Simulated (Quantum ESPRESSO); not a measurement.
```xyz
6
Lattice="4.4977 0.0000 0.0000 -2.2488 3.8951 0.0000 0.0000 0.0000 7.5008" Properties=species:S:1:pos:R:3 pbc="T T T"
Ba     2.2488     1.2984     1.5095
Ba     0.0000     2.5967     5.9913
Cl     0.0000     0.0000     3.7504
F      0.0000     0.0000     0.0000
F      2.2488     1.2984     6.2686
F      0.0000     2.5967     1.2321
```
The cell comes from the Materials Project (a computed structure). It is Ba2ClF3 in P-3m1; whether this form has been observed was not checked. Stability against distortions was not tested.

A lattice sum over point charges, one formal value an element (Ba +2, Cl -1, F -1), with no Sternheimer factor, costs far less than a self-consistent run. Taken along the main axis of each site's self-consistent tensor, it gives:

```tsv
site	V along that axis, point charges (a.u.)
Ba (atoms 1, 2)	0.010
Cl (atom 3)	0.000
F2 (atoms 5, 6)	-0.013
```

Question: How do the values of a PBE PAW density (pw.x of a modified build of Quantum ESPRESSO, JTH datasets) with the all-electron reconstruction of Petrilli and co-workers compare?

Answer: 
```csv
site,"Vzz, PAW (a.u.)",PAW over point charges
Ba,1.104,120
Cl,-0.031,–
F2,0.069,-5.2
```
Along that axis the sign differs on F2.  Cores are frozen. Against all-electron runs on small test molecules, this scheme's |Vzz| missed by −3 to −9 % on Cl, −6 to +4 % (−29 % in KF) on F. Ba had no test against all-electron runs. Spin–orbit coupling is left out, a limit on Ba.
